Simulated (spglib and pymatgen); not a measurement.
Space group P6/mmm (No. 191); a = 5.3873 Å, b = 5.3873 Å, c = 4.4050 Å, α = 90.00°, β = 90.00°, γ = 120.00°

| atom | site | symmetry | x | y | z |
|---|---|---|---|---|---|
| Nd | 1a | 6/mmm | 0.0000 | 0.0000 | 0.0000 |
| Pt | 2c | -6m2 | 0.3333 | 0.6667 | 0.0000 |
| Pt | 3g | mmm | 0.5000 | 0.5000 | 0.5000 |

In a 2×2×2 supercell of the conventional cell, repeated periodically, the Pt atom at (0.3333, 0.6667, 0.0000) of the first cell is removed; no atom relaxes.

Task: Give the symmetry of the changed crystal and its independent sites.

Result: Hexagonal, point group -6m2 (order 12, from 24), Pearson symbol hP47. Geometry alone; nothing is said of energy. Sites in one of the equivalent settings:

Space group P-6m2 (No. 187); a = b = 10.775 Å, c = 8.810 Å, α = β = 90.00°, γ = 120.00°

```json
[
 {"atom": "Nd", "site": "3j", "symmetry": "mm2", "x": "0.3333", "y": "0.1667", "z": "0.0000"},
 {"atom": "Nd", "site": "3k", "symmetry": "mm2", "x": "0.3333", "y": "0.1667", "z": "0.5000"},
 {"atom": "Nd", "site": "1c", "symmetry": "-6m2", "x": "0.3333", "y": "0.6667", "z": "0.0000"},
 {"atom": "Nd", "site": "1d", "symmetry": "-6m2", "x": "0.3333", "y": "0.6667", "z": "0.5000"},
 {"atom": "Pt", "site": "1b", "symmetry": "-6m2", "x": "0.0000", "y": "0.0000", "z": "0.5000"},
 {"atom": "Pt", "site": "3j", "symmetry": "mm2", "x": "0.0000", "y": "0.5000", "z": "0.0000"},
 {"atom": "Pt", "site": "3k", "symmetry": "mm2", "x": "0.5000", "y": "0.5000", "z": "0.5000"},
 {"atom": "Pt", "site": "3j", "symmetry": "mm2", "x": "0.1667", "y": "0.3333", "z": "0.0000"},
 {"atom": "Pt", "site": "3k", "symmetry": "mm2", "x": "0.1667", "y": "0.3333", "z": "0.5000"},
 {"atom": "Pt", "site": "1e", "symmetry": "-6m2", "x": "0.6667", "y": "0.3333", "z": "0.0000"},
 {"atom": "Pt", "site": "1f", "symmetry": "-6m2", "x": "0.6667", "y": "0.3333", "z": "0.5000"},
 {"atom": "Pt", "site": "12o", "symmetry": "1", "x": "0.0833", "y": "0.4167", "z": "0.2500"},
 {"atom": "Pt", "site": "6n", "symmetry": ".m.", "x": "0.0833", "y": "0.1667", "z": "0.2500"},
 {"atom": "Pt", "site": "6n", "symmetry": ".m.", "x": "0.5833", "y": "0.1667", "z": "0.2500"}
]
```

Coordinates from mp-2359 of the Materials Project (computed, not measured). (spglib and pymatgen; tolerance 0.01 Å.)
